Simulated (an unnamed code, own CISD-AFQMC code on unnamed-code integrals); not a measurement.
HOS, SMILES `[O+]S` (excited triplet) (charge 1, multiplicity 3). This triplet is an excited state, 1.22 eV above the relaxed singlet at the level composite: frozen-core CCSD(T) with HF/cc-pV5Z and the correlation energy extrapolated as X^-3 from cc-pVQZ and cc-pV5Z, plus phaseless AFQMC minus CCSD(T) in cc-pVTZ // B3LYP-D3(BJ)/def2-TZVP (unnamed code).

Z-matrix (Å, degrees):
```
S
O 1 1.5264
H 1 1.3904 2 96.43
```
Charge +1, spin multiplicity 3.

Frozen-core correlation energies in cc-pVDZ at a geometry from B3LYP-D3(BJ)/def2-TZVP, on an HF energy of -472.56244 Ha (<S^2> = 2.03). Wave-function levels are from the unnamed code, the walk from an own CISD-AFQMC code on the unnamed code integrals (time step 0.005/Ha, trial state from CCSD amplitudes, largest double 0.08).

```tsv
level	correlation energy (mHa)
MP2	-261.0
CCSD	-294.8
CCSD(T)	-304.0
CCSDT(Q)	-306.4
```

Question: What correlation energy does phaseless AFQMC give, and where does it lie among these levels?

Answer: -306.0 ± 0.4 mHa (one standard error). AFQMC minus each level: MP2 -45.0 mHa, CCSD -11.2 mHa, CCSD(T) -2.0 mHa, CCSDT(Q) +0.3 mHa.
